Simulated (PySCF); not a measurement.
Gas-phase reaction: 2 H2 + C2Cl4 ⇌ 2 CH2Cl + 2 Cl

Energies from PySCF (xtb for GFN2), thermal terms from the rigid-rotor harmonic-oscillator model, ideal gas at 1 bar. † marks an energy on the PBE0/def2-TZVP geometry and frequencies; other levels use their own. MP2 and CCSD(T) freeze the core. 6-31G* has spherical d functions here. Open shells (unrestricted): CH2Cl (multiplicity 2), Cl (multiplicity 2, electronic degeneracy 6); the rest are closed-shell singlets. GFN2 has no spin-polarisation term. Spin-orbit splitting is ignored; it lowers the true energy and changes the entropy of Cl. B3LYP is the form with VWN-RPA correlation. CH2Cl: computed as isolated molecules; such fragments, hydroxides, amides, oligomers or adducts are transient or little studied in the gas. MP2 isn't extrapolated to the basis-set limit; its ΔH°(298 K) is 476.4 kJ in def2-SVP and 533.2 kJ in def2-TZVPP. CCSD(T) isn't extrapolated to the basis-set limit; its ΔH°(298 K) is 427.1 kJ in def2-SVP and 463.7 kJ in def2-TZVPP. The harmonic model lacks anharmonicity and excited electronic states, which grow with temperature; levels with a mode under 35 cm⁻¹ are left out. Soft modes under 120 cm⁻¹ make the harmonic entropy rough for C2Cl4. Warning, point group unlike the PBE0 one: CH2Cl (B3LYP/6-31G*, HF/6-31G*).

```json
[
 {"level": "B3LYP/6-31G*", "ΔE electronic, kJ": "397", "ΔH°(298 K), kJ": "423", "ΔS°(298 K), J/K": "246", "ΔG°(1200 K), kJ": "143"},
 {"level": "CCSD(T)/def2-TZVPP†", "ΔE electronic, kJ": "439", "ΔH°(298 K), kJ": "464", "ΔS°(298 K), J/K": "228", "ΔG°(1200 K), kJ": "205"},
 {"level": "GFN2-xTB", "ΔE electronic, kJ": "565", "ΔH°(298 K), kJ": "597", "ΔS°(298 K), J/K": "227", "ΔG°(1200 K), kJ": "341"},
 {"level": "HF/6-31G*", "ΔE electronic, kJ": "101", "ΔH°(298 K), kJ": "128", "ΔS°(298 K), J/K": "236", "ΔG°(1200 K), kJ": "-138"},
 {"level": "MP2/def2-SVP†", "ΔE electronic, kJ": "452", "ΔH°(298 K), kJ": "476", "ΔS°(298 K), J/K": "228", "ΔG°(1200 K), kJ": "218"},
 {"level": "PBE0/def2-QZVP†", "ΔE electronic, kJ": "434", "ΔH°(298 K), kJ": "459", "ΔS°(298 K), J/K": "228", "ΔG°(1200 K), kJ": "200"},
 {"level": "LDA/def2-TZVP†", "ΔE electronic, kJ": "623", "ΔH°(298 K), kJ": "648", "ΔS°(298 K), J/K": "228", "ΔG°(1200 K), kJ": "389"},
 {"level": "ωB97M-V/def2-TZVP†", "ΔE electronic, kJ": "471", "ΔH°(298 K), kJ": "496", "ΔS°(298 K), J/K": "228", "ΔG°(1200 K), kJ": "237"}
]
```
ΔH° is lowest at HF/6-31G* and highest at LDA/def2-TZVP†. No reference value is set beside these.
